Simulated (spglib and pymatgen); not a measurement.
CsLiZnS2 structure problem

An unreduced description of a crystal follows.

```yaml
crystal:
  lattice:
    - [0.00000, 0.00000, 14.28544]
    - [-4.08536, 0.00000, 14.28544]
    - [2.04268, -2.04268, -7.14272]
  atoms:
    - { symbol: Cs, position: [0.39095, 0.27257, 0.47214] }
    - { symbol: Li, position: [0.14095, 0.77257, 0.47214] }
    - { symbol: S, position: [0.04916, 0.27257, 0.47214] }
    - { symbol: S, position: [0.73274, 0.27257, 0.47214] }
    - { symbol: Zn, position: [0.64095, 0.77257, 0.47214] }
```

Q: Find the space group, the conventional cell and the occupied Wyckoff positions.

A: Tetragonal, point group -42m, Pearson symbol tI10; the primitive cell holds 5 atoms. Sites, in one of the equivalent choices of origin:

Space group I-4m2 (No. 119); a = b = 4.0854 Å, c = 14.2854 Å, α = β = γ = 90.00°

```json
[
 {"atom": "Cs", "site": "2a", "symmetry": "-4m2", "x": "0.0000", "y": "0.0000", "z": "0.0000"},
 {"atom": "Li", "site": "2d", "symmetry": "-4m2", "x": "0.5000", "y": "0.0000", "z": "0.2500"},
 {"atom": "Zn", "site": "2c", "symmetry": "-4m2", "x": "0.0000", "y": "0.5000", "z": "0.2500"},
 {"atom": "S", "site": "4e", "symmetry": "2mm.", "x": "0.0000", "y": "0.0000", "z": "0.3418"}
]
```

Coordinates from mp-1225887 of the Materials Project (computed, not measured). (spglib and pymatgen; tolerance 0.01 Å.)
